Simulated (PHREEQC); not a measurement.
Predominance of Ag at 25 °C: total Ag 7e-06 mol/kgw, in an inert sodium salt; pH is set by adding NaOH or an inert acid, and the ionic strength runs from 0.10 to 0.24 mol/kgw over the map. No CO2 enters from the air. The second axis is pe, inside the stability field of water, with full redox equilibrium. The run lets Ag2O, AgMetal precipitate or redissolve, and no other solid.  Each point names the form that holds most of the Ag.

Computed with PHREEQC (ion-association model, wateq4f.dat).

**Question.** Which form predominates at each of these points? (1) pH 10, pe 3 (Eh 0.18 V); (2) pH 9, pe 10 (Eh 0.59 V); (3) pH 12, pe -1 (Eh -0.06 V); (4) pH 6, pe 13 (Eh 0.77 V).

**Answer.** (1) AgMetal (solid); (2) Ag+; (3) AgMetal (solid); (4) Ag+.

Phases and species missing from the database can't appear, and slow reactions may keep a real system off this map.
